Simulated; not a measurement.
Input (X2C-CCSD(T)/cc-pVTZ-DK):

Input for the program:
```yaml
crystal:
  periodic: [false, false, false]
  atoms:
    - {symbol: C, position_ang: [2.54103258, 0.05132210, -0.59560414]}
    - {symbol: C, position_ang: [1.14791260, 0.49353876, -0.85124403]}
    - {symbol: C, position_ang: [0.08739898, -0.19980636, 0.02071572]}
    - {symbol: C, position_ang: [0.28301284, 0.15051295, 1.49606608]}
    - {symbol: C, position_ang: [-1.32139996, 0.14446140, -0.47608797]}
    - {symbol: C, position_ang: [-2.44716170, -0.60875689, 0.22786842]}
    - {symbol: H, position_ang: [3.38311664, 0.69923804, -0.79448809]}
    - {symbol: H, position_ang: [2.74971677, -0.97736411, -0.33030100]}
    - {symbol: H, position_ang: [1.06782513, 1.57963472, -0.72370126]}
    - {symbol: H, position_ang: [0.89128803, 0.30998714, -1.90814341]}
    - {symbol: H, position_ang: [0.22630662, -1.28266885, -0.09503282]}
    - {symbol: H, position_ang: [1.30398554, -0.06355161, 1.81538013]}
    - {symbol: H, position_ang: [-0.39346564, -0.41083081, 2.14093727]}
    - {symbol: H, position_ang: [0.09940686, 1.21616258, 1.66292794]}
    - {symbol: H, position_ang: [-1.37097887, -0.06416655, -1.54931427]}
    - {symbol: H, position_ang: [-1.47927914, 1.22369596, -0.36851189]}
    - {symbol: H, position_ang: [-2.29681252, -1.68933742, 0.16045827]}
    - {symbol: H, position_ang: [-2.51269251, -0.34865773, 1.28519622]}
    - {symbol: H, position_ang: [-3.41318877, -0.37977299, -0.22569165]}
basis:
  gaussian:
    orbitals: cc-pVTZ-DK
magnetization: {spin_polarized: true, initial_magnetization: 1}
correlation: {method: ccsd_t, electrons: outside_noble_gas}
```

Output:

```
Functional definition: HF
integrals: 7.86 GiB planned
2020 factors; integrals over basis functions are off by at most 1.1e-3 eV
2.35 GiB of device memory are held for the factors and their scratch space
mean field: 2.38 GiB planned
mean field evaluation 1: about -6386.8774 eV, gradient 2.9e1 eV
mean field evaluation 2: about -6386.8760 eV, gradient 2.9e1 eV
mean field evaluation 4: about -6391.9480 eV, gradient 3.6e0 eV
mean field evaluation 8: about -6392.0558 eV, gradient 1.8e-1 eV
mean field evaluation 16: about -6392.0531 eV, gradient 8.5e-1 eV
mean field -6392.05635582 eV, -234.9037383851 hartree, gradient 1.9e-6 eV, S^2 0.763350; 0 other end points of the search recorded, 0 dependent functions left out
6 core orbitals not correlated
reference -6392.05635582 eV, -234.9037383851 hartree; 19, 18 occupied and 337, 338 virtual orbitals, 2020 factors
second order -28.08905917 eV of doubles, -0.00000000 eV of singles
coupled cluster: 71.32 GiB planned
cycle   1  -29.23713327 eV  change    -1.1e0 eV  update   9.9e-2
cycle   2  -29.92087253 eV  change   -6.8e-1 eV  update   2.9e-2
cycle   3  -30.02894725 eV  change   -1.1e-1 eV  update   1.2e-2
cycle   4  -30.02729652 eV  change    1.7e-3 eV  update   3.7e-3
cycle   5  -30.02766153 eV  change   -3.7e-4 eV  update   1.7e-3
cycle   6  -30.02785285 eV  change   -1.9e-4 eV  update   6.4e-4
cycle   7  -30.02781094 eV  change    4.2e-5 eV  update   2.2e-4
cycle   8  -30.02784587 eV  change   -3.5e-5 eV  update   8.6e-5
cycle   9  -30.02783738 eV  change    8.5e-6 eV  update   3.2e-5
perturbative correction -1.16928435 eV, -0.0429704072 hartree
Total energy: -6423.25347755 eV, -236.0502114625 hartree
Relativity: scalar
```

It need not be the lowest isomer of its formula.
